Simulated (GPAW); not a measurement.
GPAW 25.7.0, DFT, PBE, plane waves, PAW datasets of gpaw-data 1.0.1: SrGe3Pt (from the phase in space group 107, mp-1068239) (Ge3SrPt), 5 atoms. Basis and mesh were picked for this test and aren't claimed converged.

```yaml
cell: 5.98, 5.98, 5.98 Å; 135.7, 135.7, 64.5°
task: scf
mode.name: pw
mode.ecut: 350 eV
xc: PBE
k mesh: 4×4×4
kpts.gamma: true
occupations.name: fermi-dirac
occupations.width: 0.02 eV
convergence.density (electrons an electron): 1e-05
maxiter: 150
parallel.kpt: 2
parallel.band: 1
parallel.domain: 1
parallel.sl_auto: false
parallel.augment_grids: true
mixer.backend: pulay (default)
mixer.method: separate (default)
mixer.beta: 0.05 (default)
mixer.nmaxold: 5 (default)
mixer.weight: 50 (default)
convergence.eigenstates (eV² an electron): 4e-08 (default)
convergence.energy (eV an electron): 0.0005 (default)
k-points after symmetry (base settings): 13
bands (base settings): 27
electrons (base settings): 38
plane waves (base settings): 1555
coarse grid (base settings): 27*27*27
symmetry operations (base settings): 8
```

One run each.

All on 2 ranks. Base settings, kept where nothing else is said: eigensolver.name = dav (default), eigensolver.niter = 2 (default) (eigensolver.blocksize, basis not set). The settings tried:
- eigensolver.name = cg, eigensolver.niter = 4
- eigensolver.niter = 1
- eigensolver.name = rmm-diis, eigensolver.niter = 3 (default)
- eigensolver.name = rmm-diis, eigensolver.niter = 5
- the base settings
- basis = sz(dzp)
- eigensolver.niter = 3
- eigensolver.niter = 4
- eigensolver.name = rmm-diis, eigensolver.niter = 1
- basis = dzp
- eigensolver.name = rmm-diis, eigensolver.niter = 3 (default), eigensolver.blocksize = 1

### Question
Which settings need the fewest SCF iterations, which the most, and do any fail to converge?

### Answer
Fewest SCF iterations, with those close behind: eigensolver.niter = 4 (21); basis = dzp (22); eigensolver.niter = 3 (22); basis = sz(dzp) (23). Most among those that reach the base run's result: eigensolver.name = rmm-diis, eigensolver.niter = 3 (default) (47); eigensolver.name = rmm-diis, eigensolver.niter = 3 (default), eigensolver.blocksize = 1 (45); eigensolver.name = cg, eigensolver.niter = 4 (43). No convergence: eigensolver.name = rmm-diis, eigensolver.niter = 1 (not converged within maxiter = 150).

```
setting                                                                                  SCF iterations            end
---------------------------------------------------------------------------------------  --------------  -------------
eigensolver.niter = 4                                                                                21      converged
basis = dzp                                                                                          22      converged
eigensolver.niter = 3                                                                                22      converged
basis = sz(dzp)                                                                                      23      converged
eigensolver.name = rmm-diis, eigensolver.niter = 5                                                   26      converged
the base settings                                                                                    29      converged
eigensolver.niter = 1                                                                                33      converged
eigensolver.name = cg, eigensolver.niter = 4                                                         43      converged
eigensolver.name = rmm-diis, eigensolver.niter = 3 (default), eigensolver.blocksize = 1              45      converged
eigensolver.name = rmm-diis, eigensolver.niter = 3 (default)                                         47      converged
eigensolver.name = rmm-diis, eigensolver.niter = 1                                                  150  not converged
```

An iteration's cost differs between solvers, so these counts don't give the time.
